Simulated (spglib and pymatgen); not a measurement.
Film: VAu4, I4/m (No. 87), a = b = 6.4911 Å, c = 4.0301 Å, α = β = γ = 90.00°.

Substrate: GaN, P6₃mc (No. 186), a = b = 3.1889 Å, c = 5.1924 Å, α = β = 90.00°, γ = 120.00°; face (001).

Task: Find a small coincidence cell for low-index faces of VAu4 on GaN (001), and its misfit.

Result: This is not unique; one that fits is lattice matching after Zur and McGill, cells up to 250 Å², about 3 % in length and 1 % in angle, strain as put on the film; geometry alone, chemistry at the interface ignored.

| film face | film meshes | substrate meshes | area (Å²) | side 1 (Å) | side 2 (Å) | angle (°) | strain 1 (%) | strain 2 (%) |
|---|---|---|---|---|---|---|---|---|
| (001) | 5 | 24 | 211.4 | 6.38 | 33.14 | 90.0 | -1.7 | +2.1 |
| (100) | 4 | 12 | 105.7 | 6.38 | 16.57 | 90.0 | -1.7 | +2.8 |
| (110) | none | – | – | – | – | – | – | – |
| (101) | 10 | 28 | 246.6 | 6.38 | 38.66 | 90.0 | -1.7 | +1.2 |

GaN: Structure: Materials Project mp-804, relaxed with DFT.

Structure: Materials Project mp-1069697, relaxed with DFT. Worked out with spglib and pymatgen to 0.01 Å.
